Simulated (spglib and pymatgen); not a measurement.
## PrNd$_{3}$: a form to analyse

```
PrNd3
1.0
   -2.62005     2.62005     5.20894
    2.62005    -2.62005     5.20894
    2.62005     2.62005    -5.20894
Pr Nd
1 3
Direct
  0.00000   0.00000   0.00000
  0.75000   0.25000   0.50000
  0.25000   0.75000   0.50000
  0.50000   0.50000   0.00000
```

### Question
Compute the reciprocal basis b1, b2, b3 (a_i·b_j = 2π δ_ij).

### Answer
rows in 1/Å:
```
0.0000  1.1991  0.6031
1.1991  0.0000  0.6031
1.1991  1.1991  0.0000
```

Zone volume 1.734 Å⁻³.

### Question
Reduce the Γ-centred 12×12×12 Monkhorst–Pack mesh by symmetry and time reversal: how many points are left?

### Answer
163 of 1728.

Structure: Materials Project mp-975887, relaxed with DFT. (spglib and pymatgen; tolerance 0.01 Å.)
